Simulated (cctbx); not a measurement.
# Diagnosing a refinement

Cell a = 5.3800 Å, b = 5.3540 Å, c = 9.3646 Å, α = 90.00°, β = 124.58°, γ = 90.00°; space group P2_1/c (no. 14). The compound is TlIrO3.

Simulated single-crystal data (cctbx): Ag Kα, λ = 0.56087 Å, to d = 0.75 Å, 80 % of the full sphere, strongest reflection 20000 counts, noise from counting, a 1.5 % proportional error and a noise floor of 2 counts (s.d.); no absorption, and some extinction, which the refinements don't model.

An anisotropic refinement with weights 1/σ² prints:

```text
Rint 0.018, 55 unique reflections to 1.62 A
cycle     R1     wR2    GooF  max shift (A)
   1  0.0139  0.0347   3.476   0.04394
   7  0.0028  0.0102   1.020   0.00000
final R1 0.0028 wR2 0.0102 GooF 1.020  parameters 48  data/parameter 1.1
atom        x        y        z      Ueq    occ   su(xyz)  su(Uiso or U11)
Tl1    0.75345  0.45547  0.24731   0.0121  1.000  0.00034  0.0038
Ir1    0.00000  0.50000  0.00000   0.0163  1.000  0.00000  0.0086
Ir2    0.50000  0.50000  0.50000   0.0102  1.000  0.00000  0.0052
O1     0.85651  0.28150  0.55753   0.0281  1.000  0.01233  0.0506
O2     0.25420  0.17622  0.44817   0.0275  1.000  0.00972  0.0176
O3     0.64291  0.04917  0.25286   0.0375  1.000  0.01534  0.0588  NPD
difference map: max 0.14 min -0.19 rms 0.06
Q1    0.3641  0.9784  0.8004    4    0.14  0.50 A from O3
Q2    0.3278  0.7481  0.1684    4    0.13  1.25 A from O3
Q3    0.0053  0.2531  0.2660    4    0.12  1.51 A from O2
Q4    0.3734  0.5484  0.8339    4    0.10  0.68 A from Tl1
Q5    0.3474  0.1881  0.6532    4    0.10  1.53 A from O3
Q6    0.3498  0.1253  0.7154    4    0.09  0.97 A from O3
```

**Question.** Can this result stand? If not, what is the likely fault?

Mend it. The fault: data cut at low resolution. Against the right model at the same level, R1 goes from 0.0117 to 0.0028 and GooF from 0.97 to 1.02 and O3 goes non-positive-definite. The atoms are right, but there are too few data for the parameters: R1 flatters and the s.u.s grow. Data per parameter fall from 11.4 to 1.1.

The compound is TlIrO3. The right model at the same level gives:

```text
Rint 0.018, 546 unique reflections to 0.75 A
cycle     R1     wR2    GooF  max shift (A)
   1  0.0245  0.0538   2.024   0.01163
   2  0.0117  0.0257   0.967   0.00036
final R1 0.0117 wR2 0.0257 GooF 0.967  parameters 48  data/parameter 11.4
atom        x        y        z      Ueq    occ   su(xyz)  su(Uiso or U11)
Tl1    0.75375  0.45580  0.24757   0.0122  1.000  0.00005  0.0001
Ir1    0.00000  0.50000  0.00000   0.0162  1.000  0.00000  0.0002
Ir2    0.50000  0.50000  0.50000   0.0105  1.000  0.00000  0.0001
O1     0.85570  0.28448  0.55764   0.0240  1.000  0.00110  0.0025
O2     0.25767  0.18192  0.44482   0.0358  1.000  0.00143  0.0032
O3     0.65290  0.04523  0.25903   0.0228  1.000  0.00113  0.0025
difference map: max 1.00 min -1.11 rms 0.29
Q1    0.1244  0.1765  0.7088    4    1.05  1.45 A from O1
Q2    0.4537  0.0274  0.7361    4    0.96  0.72 A from O3
Q3    0.2180  0.1816  0.1668    4    0.88  1.41 A from Tl1
Q4    0.2337  0.1140  0.6456    4    0.87  1.13 A from O3
Q5    0.5220  0.0246  0.3963    4    0.87  1.37 A from Tl1
Q6    0.3895  0.6433  0.9953    4    0.80  1.35 A from O1
```

Isotropic U is held between 0.0001 and 1 Å² by the program, and listed peak heights are interpolated, so they can pass the grid's maximum.

The model was made for the exercise: a known structure type with other elements put in, its volume estimated, not relaxed; displacement parameters are assumed.

Wall times of the underlying runs (cctbx, TlIrO3), all on 1 thread of Arm Neoverse V2, shared host:

| run | wall time |
| --- | --- |
| refinement | 0.35 s |
| refinement (altered settings) | 0.55 s |

[Middle refinement cycles are left out of these outputs.]

[Logs are printed without paths, hosts, clocks, repeated set-up lines and the standing remarks that a program may print on its own settings, such as how far it seeks lower states.]
